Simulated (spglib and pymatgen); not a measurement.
Space group I4/mmm (No. 139); a = 4.0646 Å, b = 4.0646 Å, c = 9.9082 Å, α = 90.00°, β = 90.00°, γ = 90.00°

```
atom  site  symmetry       x       y       z
----  ----  --------  ------  ------  ------
Dy      2a     4/mmm  0.0000  0.0000  0.0000
Si      4e       4mm  0.0000  0.0000  0.3783
Ir      4d      -4m2  0.0000  0.5000  0.2500
```

List the spots of the zero-order Laue zone for the beam along [210].

one of each Friedel pair, out to 0.90 1/Å (kinematic intensities, thin crystal, no double diffraction; above 0.5 % of the strongest):

```csv
hkl,g (1/Å),d (Å),I (%)
002,0.202,4.954,35
004,0.404,2.477,100
1 -2 1,0.559,1.788,2.8
1 -2 -1,0.559,1.788,2.8
006,0.606,1.651,14
1 -2 3,0.628,1.592,17
1 -2 -3,0.628,1.592,17
1 -2 5,0.747,1.340,13
1 -2 -5,0.747,1.340,13
008,0.807,1.239,72
1 -2 7,0.895,1.117,1.9
1 -2 -7,0.895,1.117,1.9
```

The structure is the DFT-relaxed one (GGA, GGA+U or r2SCAN) of Materials Project entry mp-4065. (spglib and pymatgen; tolerance 0.01 Å.)
